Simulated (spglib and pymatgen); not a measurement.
# YSnPt structure problem

The cell below is in an arbitrary setting: basis, origin, orientation and order of atoms are not standard.

```
CELL_PARAMETERS angstrom
      7.19839     0.00000     0.00000
      7.19839     4.55763     0.00000
     -7.19839     4.55763     7.98963
ATOMIC_POSITIONS crystal
  Pt 0.67332 0.84537 0.75063
  Pt 0.81552 0.52427 0.07173
  Pt 0.24176 0.84537 0.25063
  Pt 0.38396 0.52427 0.57173
  Sn 0.26724 0.85060 0.74540
  Sn 0.79004 0.51904 0.57696
  Sn 0.62692 0.85060 0.24540
  Sn 0.43036 0.51904 0.07696
  Y  0.37335 0.13250 0.46350
  Y  0.39321 0.13250 0.96350
  Y  0.66407 0.23714 0.35886
  Y  0.68393 0.23714 0.85886
```

Question: What is the symmetry of this crystal? Give space group, standard cell and sites.

Answer: Orthorhombic, point group mmm, Pearson symbol oP12; the primitive cell holds 12 atoms. Sites, in one of the equivalent choices of origin:

Space group Pnma (No. 62); a = 7.1984 Å, b = 4.5576 Å, c = 7.9896 Å, α = β = γ = 90.00°

| atom | site | symmetry | x | y | z |
|---|---|---|---|---|---|
| Y | 4c | .m. | 0.0099 | 0.2500 | 0.3023 |
| Sn | 4c | .m. | 0.1798 | 0.2500 | 0.9158 |
| Pt | 4c | .m. | 0.2158 | 0.7500 | 0.0895 |

Structure: Materials Project mp-22275, relaxed with DFT. Analysis: spglib and pymatgen, 0.01 Å.
